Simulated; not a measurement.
# BaFeO3: electronic free energy of the static lattice less the lowest against volume, fitted and tested on a withheld row

The database entry behind the starting cell differs from later determinations by our own check (an axis about 1.3 % long against later determinations), so it need not match the best structure at ambient conditions.

System: BaFeO3, 1 Ba, 1 Fe and 3 O in the cell, space group Pm-3m. From the study “BaFeO3: exchange against strain, a fit and a prediction”.

Method: PBEsol with U = 4.5 eV on Fe d; plane-wave spin-polarised DFT, collinear, PAW, exchange couplings from one run's states; PAW set soft_1. Settings shared by all rows: cutoff 420 eV, 8×8×8 k-mesh, Fermi-Dirac occupations, smearing width 0.05 eV, search for lower states off, 8×8×8 mesh for the sums, bands up to c44, PAW set soft 1, starting moments 0 3.6 0 0 0 μB. The run is spin-polarised, with a total moment of 4.17 μB a cell. The program's warnings: filled band counts differ across k points.

Each row is one run; the cell is scaled evenly and the fractional positions agree within 0.0002.

Computed values, one withheld (times on 4 threads of Arm Neoverse V2, shared host):

| volume (Å³/atom) | electronic free energy of the static lattice less the lowest (meV/atom) | time |
| --- | --- | --- |
| 11.495 | 23.6 | 56 s |
| 12.229 | 0.0 | 57 s |
| 12.607 | 4.2 | 57 s |
| 12.993 | ? | 56 s |
| 13.387 | 38.4 | 56 s |
| 13.788 | 66.4 | 57 s |
| 14.615 | 140.8 | 64 s |

What electronic free energy of the static lattice less the lowest should the row at volume = 12.993 Å³/atom hold? Fit a suitable law to the other rows.

**Law.** Energy against volume follows the Birch–Murnaghan form, which is a polynomial in the Eulerian strain: third order, a cubic in t = (V/12.993)^(−2/3) − 1. In symbols, E = c0 + c1 t + c2 t² + c3 t³, with electronic free energy of the static lattice less the lowest in meV/atom.

**Fit.** Least squares on 6 rows gives c0 = 17.245, c1 = -862.563, c2 = 10623.4 and c3 = 4576.61.

| volume (Å³/atom) | t | computed | fit | computed − fit |
| --- | --- | --- | --- | --- |
| 11.495 | 0.085093 | 23.6 | 23.59 | 0.01 |
| 12.229 | 0.041228 | 0.0 | 0.06 | -0.06 |
| 12.607 | 0.020309 | 4.2 | 4.15 | 0.05 |
| 13.387 | -0.019719 | 38.4 | 38.35 | 0.05 |
| 13.788 | -0.038818 | 66.4 | 66.47 | -0.07 |
| 14.615 | -0.075429 | 140.8 | 140.78 | 0.02 |

The slope vanishes at t = 0.03958, so the minimum lies at V = 12.993 × (1 + t)^(−3/2) = 12.26 Å³/atom. There B = V d²E/dV² = (4/9)(1 + t)² (d²E/dt²) / V = 140 GPa.

**Prediction.** At volume = 12.993 Å³/atom, t = 0, so the law predicts 17.25 meV/atom. The computed value is 17.4 meV/atom, 0.15 above the prediction. The row lies between fitted rows, so this is an interpolation. The miss is 3.2 times the rms residual of the fit, 0.05.

[Hosts, paths, dates, database ids (printed as entryN), source tags and the programs' standing remarks are cut or masked in the printed files.]

[Where a cell is said to come from a database of computed structures, the database is the Materials Project.]
